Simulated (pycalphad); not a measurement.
CALPHAD calculation (pycalphad, COST 507 light-alloy database (1999)), 1 atm. The database dates from 1999; later assessments differ in places, in temperatures and in the compounds included. Amounts are mole fractions of atoms.

### Question
Give the equilibrium state of Sn-20.7Zn (at.%) at 117 °C.

### Answer
bct (Sn), fraction 0.796, with 0.35 Zn at.%; hcp (Zn), fraction 0.204, with 99.99 Zn at.%.

### Question
Give the equilibrium state of Sn-20.7Zn (at.%) at 237 °C.

### Answer
```
T = 510.00 K, P = 101325 Pa, N = 1 mol of atoms
G = -27501 J/mol, H = 15001 J/mol, S = 83.34 J/(mol K)  (SER reference)
chemical potentials (J/mol): Sn -28717, Zn -22842
phase             fraction      x(Sn)      x(Zn)
LIQUID              0.9992     0.7937     0.2063
HCP_ZN              0.0008   0.000799     0.9992
```

HCP_ZN is hcp (Zn).
